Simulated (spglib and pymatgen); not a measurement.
# Dy$_{4}$MgS$_{7}$ in Cm

Space group Cm (No. 8); a = 12.565 Å, b = 3.793 Å, c = 11.455 Å, α = 90.00°, β = 105.10°, γ = 90.00°

```tsv
atom	site	symmetry	x	y	z
Dy	2a	m	0.3072	0.0000	0.2048
Dy	2a	m	0.1932	0.5000	0.8008
Dy	2a	m	0.0004	0.0000	0.0056
Dy	2a	m	0.3867	0.5000	0.5682
Mg	2a	m	0.1147	0.0000	0.4219
S	2a	m	0.2570	0.0000	0.6404
S	2a	m	0.2328	0.5000	0.3532
S	2a	m	0.1611	0.5000	0.0514
S	2a	m	0.3403	0.0000	0.9478
S	2a	m	0.4639	0.5000	0.2235
S	2a	m	0.0381	0.0000	0.7853
S	2a	m	0.0045	0.5000	0.4971
```

Q: Generate every atomic position in the conventional cell.

A: 24 atoms, in fractional coordinates:

```json
[
 {"atom": "Dy", "x": "0.3072", "y": "0.0000", "z": "0.2048"},
 {"atom": "Dy", "x": "0.8072", "y": "0.5000", "z": "0.2048"},
 {"atom": "Dy", "x": "0.1932", "y": "0.5000", "z": "0.8008"},
 {"atom": "Dy", "x": "0.6932", "y": "0.0000", "z": "0.8008"},
 {"atom": "Dy", "x": "0.0004", "y": "0.0000", "z": "0.0056"},
 {"atom": "Dy", "x": "0.5004", "y": "0.5000", "z": "0.0056"},
 {"atom": "Dy", "x": "0.3867", "y": "0.5000", "z": "0.5682"},
 {"atom": "Dy", "x": "0.8867", "y": "0.0000", "z": "0.5682"},
 {"atom": "Mg", "x": "0.1147", "y": "0.0000", "z": "0.4219"},
 {"atom": "Mg", "x": "0.6147", "y": "0.5000", "z": "0.4219"},
 {"atom": "S", "x": "0.2570", "y": "0.0000", "z": "0.6404"},
 {"atom": "S", "x": "0.7570", "y": "0.5000", "z": "0.6404"},
 {"atom": "S", "x": "0.2328", "y": "0.5000", "z": "0.3532"},
 {"atom": "S", "x": "0.7328", "y": "0.0000", "z": "0.3532"},
 {"atom": "S", "x": "0.1611", "y": "0.5000", "z": "0.0514"},
 {"atom": "S", "x": "0.6611", "y": "0.0000", "z": "0.0514"},
 {"atom": "S", "x": "0.3403", "y": "0.0000", "z": "0.9478"},
 {"atom": "S", "x": "0.8403", "y": "0.5000", "z": "0.9478"},
 {"atom": "S", "x": "0.4639", "y": "0.5000", "z": "0.2235"},
 {"atom": "S", "x": "0.9639", "y": "0.0000", "z": "0.2235"},
 {"atom": "S", "x": "0.0381", "y": "0.0000", "z": "0.7853"},
 {"atom": "S", "x": "0.5381", "y": "0.5000", "z": "0.7853"},
 {"atom": "S", "x": "0.0045", "y": "0.5000", "z": "0.4971"},
 {"atom": "S", "x": "0.5045", "y": "0.0000", "z": "0.4971"}
]
```

Structure: Materials Project mp-1225333, relaxed with DFT. (spglib and pymatgen; tolerance 0.01 Å.)
